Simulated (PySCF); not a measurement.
Isomers of C2H3NO. All species are isolated molecules in the gas phase. One relaxed conformer stands for each flexible species; it need not be the lowest. Strings in code marks are SMILES.

All values below come from PySCF 2.14.0 with B3LYP-D3(BJ)/def2-TZVP. B3LYP has the VWN-RPA correlation part, as in Gaussian. Delta-SCF ions had no search for a lower state. Excitations are Tamm–Dancoff values on a coarser integration grid. The basis has no diffuse functions, so Rydberg states are missing or too high.

```tsv
species	T1 excitation (TDA) (eV)	HOMO (eV)	vertical ionisation energy (Delta-SCF) (eV)	S1 oscillator strength	S1 excitation (TDA) (eV)
`[H]/N=C1\CO1`	___	-7.77	___	0.002	6.38
`OC=C=N`	___	-5.99	___	0.000	___
`C(N)#CO`	4.95	-5.91	8.56	0.008	5.23
`C(=C=O)N`	3.11	-6.61	9.32	0.000	3.50
```

**Question.** Fill in the missing entries.

**Answer.** 
- `[H]/N=C1\CO1`, T1 excitation (TDA) (eV): 5.48
- `[H]/N=C1\CO1`, vertical ionisation energy (Delta-SCF) (eV): 10.50
- `OC=C=N`, T1 excitation (TDA) (eV): 2.82
- `OC=C=N`, vertical ionisation energy (Delta-SCF) (eV): 8.63
- `OC=C=N`, S1 excitation (TDA) (eV): 3.34
